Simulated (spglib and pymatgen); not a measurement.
Ho₂CdS₄: one structure

A powder of Ho₂CdS₄ is cubic.

Simulated powder pattern, Co Kα, λ = 1.79026 Å (kinematic, ideal powder, no thermal factors, no anomalous dispersion; the 18 strongest lines at most, above 1 %, up to 2θ = 90°):

| 2θ (°) | I/Imax (%) |
|---|---|
| 15.91 | 22 |
| 26.13 | 18 |
| 30.74 | 100 |
| 32.14 | 18 |
| 37.28 | 31 |
| 40.77 | 3.8 |
| 46.09 | 7.4 |
| 49.07 | 42 |
| 53.75 | 60 |
| 56.43 | 5.7 |
| 63.20 | 14 |
| 64.02 | 10 |
| 67.24 | 7.3 |
| 73.46 | 4.0 |
| 75.73 | 23 |
| 79.48 | 9.6 |
| 87.59 | 15 |
| 88.32 | 4.9 |

Question: Index the lines and give the lattice centring and cell parameters.

Answer: With 1/d² = (h² + k² + l²)/a², the values of sin²θ stand in the ratios 3 : 8 : 11 : 12 : 16 : 19 : 24 : 27 : 32 : 35 : 43 : 44 : 48 : 56 : 59 : 64 : 75 : 76. Centring F, a = b = c = 11.201 Å, α = β = γ = 90.00°. Lines: 15.91° (111), 26.13° (220), 30.74° (311), 32.14° (222), 37.28° (400), 40.77° (331), 46.09° (422), 49.07° (511)+(333), 53.75° (440), 56.43° (531), 63.20° (533), 64.02° (622), 67.24° (444), 73.46° (642), 75.73° (731)+(553), 79.48° (800), 87.59° (751)+(555), 88.32° (662). The structure behind the pattern has space group Fd-3m, origin choice 1 (No. 227); the lines alone need not fix it.

Structure: Materials Project mp-6942, relaxed with DFT. (spglib and pymatgen; tolerance 0.01 Å.)
